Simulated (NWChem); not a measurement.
Molecule: C4H5F; SMILES C1C[C@@H](F)C=1

```xyz
10

F      0.0475     1.6999     0.2678
C      0.0335     0.5075    -0.4415
C      1.0452    -0.5397    -0.0354
C      0.1028    -1.4525     0.2419
C     -1.0688    -0.5172    -0.0122
H      0.0230     0.7618    -1.5086
H      2.1309    -0.5443    -0.0353
H      0.1410    -2.5042     0.5131
H     -1.7947    -0.8111    -0.7808
H     -1.6044    -0.1897     0.8849
```
Atoms are numbered in this order, from 1.

Computed with NWChem. Medium grid unless said otherwise, to which SCAN and Minnesota functionals are sensitive. Structure relaxed at the B3LYP/6-31G* (spherical d) level. Total energies of different functionals are on different scales.

```csv
level,energy (Ha),highest occupied level (eV),orbital gap (eV),dipole (D)
PBE/def2-TZVP,-255.0099,-6.60,5.34,1.82
B3LYP/def2-TZVP,-255.3157,-7.53,7.07,1.97
r2SCAN/def2-TZVP,-255.1730,-6.80,5.78,1.90
PBE0/def2-TZVP,-255.0275,-7.75,7.55,1.96
BLYP/def2-TZVP,-255.2292,-6.45,5.32,1.86
TPSSh/def2-TZVP,-255.3236,-7.09,6.45,1.93
```
